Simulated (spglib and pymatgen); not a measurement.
Simulated powder pattern, Fe Kα, λ = 1.93735 Å (kinematic, ideal powder, no thermal factors, no anomalous dispersion; the 14 strongest lines at most, above 1 %, up to 2θ = 90°):

```json
[
 {"2θ (°)": "22.80", "I/Imax (%)": "41"},
 {"2θ (°)": "39.25", "I/Imax (%)": "19"},
 {"2θ (°)": "40.74", "I/Imax (%)": "100"},
 {"2θ (°)": "41.26", "I/Imax (%)": "20"},
 {"2θ (°)": "42.01", "I/Imax (%)": "20"},
 {"2θ (°)": "45.08", "I/Imax (%)": "34"},
 {"2θ (°)": "46.50", "I/Imax (%)": "30"},
 {"2θ (°)": "47.55", "I/Imax (%)": "60"},
 {"2θ (°)": "48.07", "I/Imax (%)": "25"},
 {"2θ (°)": "52.39", "I/Imax (%)": "25"},
 {"2θ (°)": "53.34", "I/Imax (%)": "19"},
 {"2θ (°)": "53.45", "I/Imax (%)": "37"},
 {"2θ (°)": "58.44", "I/Imax (%)": "15"},
 {"2θ (°)": "69.93", "I/Imax (%)": "18"}
]
```

Question: Which structure gives this pattern?
A) Sr12Sn4N3, P4/mmm (No. 123), a = b = 5.2510 Å, c = 21.1908 Å, α = β = γ = 90.00°
B) SrSnS3, Pnma (No. 62), a = 8.3067 Å, b = 3.8932 Å, c = 14.2045 Å, α = β = γ = 90.00°
C) Sr3Sn3Au8, Pnnm (No. 58), a = 9.8033 Å, b = 14.2698 Å, c = 4.8056 Å, α = β = γ = 90.00°
D) Sr2(GaAu2)3, R-3c, hexagonal axes (No. 167), a = b = 8.5631 Å, c = 22.3592 Å, α = β = 90.00°, γ = 120.00°

Answer: C, Sr3Sn3Au8, Pnnm (No. 58), a = 9.8033 Å, b = 14.2698 Å, c = 4.8056 Å, α = β = γ = 90.00°

Other candidates: Sr12Sn4N3, DFT-relaxed, Materials Project mp-1218874; Sr2(GaAu2)3, DFT-relaxed, Materials Project mp-1191197; SrSnS3, DFT-relaxed, Materials Project mp-1205419.

Structure: Materials Project mp-1194481, relaxed with DFT. Worked out with spglib and pymatgen to 0.01 Å.
